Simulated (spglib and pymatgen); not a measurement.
```cif
data_Mg20Pd40Si64
_chemical_formula_sum 'Mg20 Si64 Pd40'
_space_group_name_H-M_alt 'F-43m'
_space_group_IT_number 216
_space_group_name_Hall 'F -4 2 3'
_cell_length_a 12.58280
_cell_length_b 12.58280
_cell_length_c 12.58280
_cell_angle_alpha 90.000
_cell_angle_beta 90.000
_cell_angle_gamma 90.000
loop_
_atom_site_label
_atom_site_type_symbol
_atom_site_symmetry_multiplicity
_atom_site_Wyckoff_symbol
_atom_site_fract_x
_atom_site_fract_y
_atom_site_fract_z
_atom_site_occupancy
Mg1 Mg 16 e 0.40335 0.40335 0.40335 1
Mg2 Mg 4 d 0.75000 0.75000 0.75000 1
Si1 Si 48 h 0.06623 0.06623 0.79510 1
Si2 Si 16 e 0.17836 0.17836 0.17836 1
Pd1 Pd 24 g 0.01388 0.25000 0.25000 1
Pd2 Pd 16 e 0.62298 0.62298 0.62298 1
```

Compute the powder pattern for Cu Kα radiation (λ = 1.54184 Å).

Simulated powder pattern, Cu Kα, λ = 1.54184 Å (kinematic, ideal powder, no thermal factors, no anomalous dispersion; the 30 strongest lines at most, above 1 %, up to 2θ = 90°):

```json
[
 {"2θ (°)": "12.18", "I/Imax (%)": "19", "hkl": "(111)"},
 {"2θ (°)": "14.08", "I/Imax (%)": "25", "hkl": "(200)"},
 {"2θ (°)": "19.96", "I/Imax (%)": "21", "hkl": "(220)"},
 {"2θ (°)": "23.45", "I/Imax (%)": "26", "hkl": "(311)"},
 {"2θ (°)": "24.51", "I/Imax (%)": "60", "hkl": "(222)"},
 {"2θ (°)": "30.98", "I/Imax (%)": "30", "hkl": "(331)"},
 {"2θ (°)": "31.80", "I/Imax (%)": "15", "hkl": "(420)"},
 {"2θ (°)": "34.93", "I/Imax (%)": "12", "hkl": "(422)"},
 {"2θ (°)": "37.13", "I/Imax (%)": "29", "hkl": "(511)+(333)"},
 {"2θ (°)": "40.56", "I/Imax (%)": "100", "hkl": "(440)"},
 {"2θ (°)": "42.50", "I/Imax (%)": "7.4", "hkl": "(531)"},
 {"2θ (°)": "43.14", "I/Imax (%)": "14", "hkl": "(442)+(600)"},
 {"2θ (°)": "45.60", "I/Imax (%)": "5.7", "hkl": "(620)"},
 {"2θ (°)": "47.38", "I/Imax (%)": "12", "hkl": "(533)"},
 {"2θ (°)": "47.96", "I/Imax (%)": "70", "hkl": "(622)"},
 {"2θ (°)": "51.89", "I/Imax (%)": "19", "hkl": "(711)+(551)"},
 {"2θ (°)": "54.58", "I/Imax (%)": "4.7", "hkl": "(642)"},
 {"2θ (°)": "56.15", "I/Imax (%)": "7.7", "hkl": "(731)+(553)"},
 {"2θ (°)": "58.70", "I/Imax (%)": "5.5", "hkl": "(800)"},
 {"2θ (°)": "60.20", "I/Imax (%)": "5.9", "hkl": "(733)"},
 {"2θ (°)": "60.69", "I/Imax (%)": "5.6", "hkl": "(644)+(820)"},
 {"2θ (°)": "64.09", "I/Imax (%)": "7.4", "hkl": "(751)+(555)"},
 {"2θ (°)": "64.57", "I/Imax (%)": "11", "hkl": "(662)"},
 {"2θ (°)": "67.86", "I/Imax (%)": "9.4", "hkl": "(753)+(911)"},
 {"2θ (°)": "71.53", "I/Imax (%)": "6.2", "hkl": "(931)"},
 {"2θ (°)": "73.78", "I/Imax (%)": "27", "hkl": "(844)"},
 {"2θ (°)": "78.66", "I/Imax (%)": "11", "hkl": "(951)+(773)"},
 {"2θ (°)": "79.09", "I/Imax (%)": "17", "hkl": "(10 2 2)+(666)"},
 {"2θ (°)": "87.76", "I/Imax (%)": "14", "hkl": "(880)"},
 {"2θ (°)": "89.05", "I/Imax (%)": "7.0", "hkl": "(11 3 1)+(955)"}
]
```

Coordinates from mp-634984 of the Materials Project (computed, not measured). By spglib and pymatgen, symprec 0.01 Å.
